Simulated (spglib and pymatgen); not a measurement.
## Ca2TiMnO6: one structure

Given:

```xyz
10
Lattice="-2.6789 2.6789 3.8693 2.6789 -2.6789 3.8693 2.6789 2.6789 -3.8693" Properties=species:S:1:pos:R:3 pbc="T T T"
Ca     0.0000     2.6789     1.9347
Ca     2.6789     0.0000     1.9347
Ti     0.0000     0.0000     0.0000
Mn     0.0000     0.0000     3.8693
O      0.0000     0.0000     5.7823
O      0.0000     0.0000     1.9563
O      3.7065     1.0574     0.0000
O     -1.0276     1.6215     3.8693
O      1.0574     1.6513     0.0000
O      1.6215     1.0276     3.8693
```

Task: What is the symmetry of this crystal? Give space group, standard cell and sites.

Result: Tetragonal, point group 4/m, Pearson symbol tI20; the primitive cell holds 10 atoms. Sites, in one of the equivalent choices of origin:

Space group I4/m (No. 87); a = 5.358 Å, b = 5.358 Å, c = 7.739 Å, α = 90.00°, β = 90.00°, γ = 90.00°

| atom | site | symmetry | x | y | z |
|---|---|---|---|---|---|
| Ca | 4d | -4.. | 0.0000 | 0.5000 | 0.2500 |
| Ti | 2a | 4/m.. | 0.0000 | 0.0000 | 0.0000 |
| Mn | 2b | 4/m.. | 0.0000 | 0.0000 | 0.5000 |
| O | 4e | 4.. | 0.0000 | 0.0000 | 0.2528 |
| O | 8h | m.. | 0.1974 | 0.3082 | 0.0000 |

Coordinates from mp-1080507 of the Materials Project (computed, not measured). Analysis: spglib and pymatgen, 0.01 Å.
